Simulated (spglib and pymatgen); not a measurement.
An unreduced description of a crystal follows.

```cif
data_B2Co8Y2
_chemical_formula_sum 'B2 Co8 Y2'
_space_group_name_H-M_alt 'P 1'
_space_group_IT_number 1
_cell_length_a 5.01905
_cell_length_b 11.05154
_cell_length_c 5.01905
_cell_angle_alpha 132.939
_cell_angle_beta 120.000
_cell_angle_gamma 47.061
loop_
_space_group_symop_operation_xyz
  'x, y, z'
loop_
_atom_site_label
_atom_site_type_symbol
_atom_site_fract_x
_atom_site_fract_y
_atom_site_fract_z
_atom_site_occupancy
B1 B 0.49462 0.59000 0.64911 1
B2 B 0.16128 0.59000 0.98244 1
Co1 Co 0.99462 0.09000 0.14911 1
Co2 Co 0.53969 0.37826 0.60404 1
Co3 Co 0.66128 0.09000 0.48244 1
Co4 Co 0.53969 0.37826 0.10404 1
Co5 Co 0.61621 0.80174 0.02752 1
Co6 Co 0.11621 0.80174 0.02752 1
Co7 Co 0.11621 0.80174 0.52752 1
Co8 Co 0.03969 0.37826 0.60404 1
Y1 Y 0.32795 0.09000 0.81578 1
Y2 Y 0.82795 0.59000 0.31578 1
```

Question: Find the space group, the conventional cell and the occupied Wyckoff positions.

Answer: Hexagonal, point group 6/mmm, Pearson symbol hP12; the primitive cell holds 12 atoms. Sites, in one of the equivalent choices of origin:

Space group P6/mmm (No. 191); a = 5.0191 Å, b = 5.0191 Å, c = 6.8238 Å, α = 90.00°, β = 90.00°, γ = 120.00°

```json
[
 {"atom": "Y", "site": "1b", "symmetry": "6/mmm", "x": "0.0000", "y": "0.0000", "z": "0.5000"},
 {"atom": "Y", "site": "1a", "symmetry": "6/mmm", "x": "0.0000", "y": "0.0000", "z": "0.0000"},
 {"atom": "Co", "site": "2c", "symmetry": "-6m2", "x": "0.3333", "y": "0.6667", "z": "0.0000"},
 {"atom": "Co", "site": "6i", "symmetry": "2mm", "x": "0.5000", "y": "0.5000", "z": "0.2883"},
 {"atom": "B", "site": "2d", "symmetry": "-6m2", "x": "0.3333", "y": "0.6667", "z": "0.5000"}
]
```

Structure: Materials Project mp-10463, relaxed with DFT. (spglib and pymatgen; tolerance 0.01 Å.)
